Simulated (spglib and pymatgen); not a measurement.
Film: VSiNi, Pnma (No. 62), a = 5.9702 Å, b = 3.5084 Å, c = 6.8794 Å, α = β = γ = 90.00°.

Substrate: Si, Fd-3m, origin choice 1 (No. 227), a = b = c = 5.4437 Å, α = β = γ = 90.00°; face (111).

Task: Find a small coincidence cell for low-index faces of VSiNi on Si (111), and its misfit.

Result: Several could match; the one computed here: lattice matching after Zur and McGill, cells up to 250 Å², about 3 % in length and 1 % in angle, strain as put on the film; geometry alone, chemistry at the interface ignored.

| film face | film meshes | substrate meshes | area (Å²) | side 1 (Å) | side 2 (Å) | angle (°) | strain 1 (%) | strain 2 (%) |
|---|---|---|---|---|---|---|---|---|
| (100) | none | – | – | – | – | – | – | – |
| (010) | 4 | 13 | 166.8 | 13.88 | 13.88 | 60.0 | +0.9 | +0.7 |
| (001) | none | – | – | – | – | – | – | – |
| (110) | none | – | – | – | – | – | – | – |

Si: Coordinates from mp-149 of the Materials Project (computed, not measured).

The structure is the DFT-relaxed one (GGA, GGA+U or r2SCAN) of Materials Project entry mp-1095532. By spglib and pymatgen, symprec 0.01 Å.
